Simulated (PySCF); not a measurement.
Gas-phase reaction: SnH₂F₂ = SnH₂ + 2 F

Energies from PySCF (xtb for GFN2), thermal terms from the rigid-rotor harmonic-oscillator model, ideal gas at 1 bar. † marks an energy on the PBE0/def2-TZVP geometry and frequencies; other levels use their own. CCSD(T) freezes the core. Open shells (unrestricted): F (multiplicity 2, electronic degeneracy 6); the rest are closed-shell singlets. GFN2 has no spin-polarisation term. Spin-orbit splitting is ignored; it lowers the true energy and changes the entropy of F. Sn: scalar-relativistic def2 core potential, no spin-orbit coupling. SnH₂F₂, SnH₂: computed as isolated molecules; such fragments, hydroxides, amides, oligomers or adducts are transient or little studied in the gas. CCSD(T) isn't extrapolated to the basis-set limit; its ΔH°(298 K) is 793.1 kJ in def2-SVP and 848.2 kJ in def2-TZVPP. The harmonic model lacks anharmonicity and excited electronic states, which grow with temperature; levels with a mode under 35 cm⁻¹ are left out.

ΔH° and ΔS° at 298 K: BLYP/def2-TZVP† 858 kJ, 258 J/K; CCSD(T)/def2-TZVPP† 848 kJ, 258 J/K; GFN2-xTB 659 kJ, 245 J/K; HF/def2-TZVP† 600 kJ, 258 J/K; M06-2X/def2-TZVP† 894 kJ, 258 J/K.

Problem. With the heat capacities included, give log10 K (1 bar) at 600, 800, 1000, 1600, 2000 K from BLYP/def2-TZVP†, CCSD(T)/def2-TZVPP†, GFN2-xTB, HF/def2-TZVP†, M06-2X/def2-TZVP†.

Solution. 
```json
[
 {"T (K)": "600", "BLYP/def2-TZVP†": "-61.2", "CCSD(T)/def2-TZVPP†": "-60.3", "GFN2-xTB": "-44.6", "HF/def2-TZVP†": "-38.7", "M06-2X/def2-TZVP†": "-64.3"},
 {"T (K)": "800", "BLYP/def2-TZVP†": "-42.5", "CCSD(T)/def2-TZVPP†": "-41.8", "GFN2-xTB": "-30.3", "HF/def2-TZVP†": "-25.6", "M06-2X/def2-TZVP†": "-44.8"},
 {"T (K)": "1000", "BLYP/def2-TZVP†": "-31.3", "CCSD(T)/def2-TZVPP†": "-30.7", "GFN2-xTB": "-21.7", "HF/def2-TZVP†": "-17.8", "M06-2X/def2-TZVP†": "-33.1"},
 {"T (K)": "1600", "BLYP/def2-TZVP†": "-14.5", "CCSD(T)/def2-TZVPP†": "-14.2", "GFN2-xTB": "-8.9", "HF/def2-TZVP†": "-6.1", "M06-2X/def2-TZVP†": "-15.6"},
 {"T (K)": "2000", "BLYP/def2-TZVP†": "-8.9", "CCSD(T)/def2-TZVPP†": "-8.7", "GFN2-xTB": "-4.6", "HF/def2-TZVP†": "-2.2", "M06-2X/def2-TZVP†": "-9.8"}
]
```
